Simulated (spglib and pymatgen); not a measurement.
Simulated powder pattern, Co Kα, λ = 1.79026 Å (kinematic, ideal powder, no thermal factors, no anomalous dispersion; the 14 strongest lines at most, above 1 %, up to 2θ = 90°):

```json
[
 {"2θ (°)": "35.21", "I/Imax (%)": "16"},
 {"2θ (°)": "35.89", "I/Imax (%)": "19"},
 {"2θ (°)": "40.79", "I/Imax (%)": "47"},
 {"2θ (°)": "41.37", "I/Imax (%)": "56"},
 {"2θ (°)": "41.49", "I/Imax (%)": "95"},
 {"2θ (°)": "41.71", "I/Imax (%)": "64"},
 {"2θ (°)": "42.46", "I/Imax (%)": "52"},
 {"2θ (°)": "43.28", "I/Imax (%)": "21"},
 {"2θ (°)": "51.16", "I/Imax (%)": "100"},
 {"2θ (°)": "60.83", "I/Imax (%)": "17"},
 {"2θ (°)": "61.55", "I/Imax (%)": "13"},
 {"2θ (°)": "66.97", "I/Imax (%)": "12"},
 {"2θ (°)": "67.42", "I/Imax (%)": "12"},
 {"2θ (°)": "76.08", "I/Imax (%)": "20"}
]
```

Task: Which structure gives this pattern?
A) Sm2Co3Ge5, C2/c (No. 15), a = 11.2207 Å, b = 11.8373 Å, c = 5.8117 Å, α = γ = 90.00°, β = 120.08°
B) Sm2AlGe6, C2/m (No. 12), a = 8.3691 Å, b = 8.6901 Å, c = 10.6194 Å, α = γ = 90.00°, β = 101.86°
C) Sm(CoB)4, P4₂/n, origin choice 1 (No. 86), a = b = 6.9748 Å, c = 3.7722 Å, α = β = γ = 90.00°
D) Sm2Ge5Rh3, C2/c (No. 15), a = 11.6308 Å, b = 12.1849 Å, c = 5.9884 Å, α = γ = 90.00°, β = 119.44°

Result: A, Sm2Co3Ge5, C2/c (No. 15), a = 11.2207 Å, b = 11.8373 Å, c = 5.8117 Å, α = γ = 90.00°, β = 120.08°

Other candidates: Sm(CoB)4, DFT-relaxed, Materials Project mp-1105839; Sm2Ge5Rh3, DFT-relaxed, Materials Project mp-1190112; Sm2AlGe6, DFT-relaxed, Materials Project mp-1005753.

Structure: Materials Project mp-1190439, relaxed with DFT. Analysis: spglib and pymatgen, 0.01 Å.
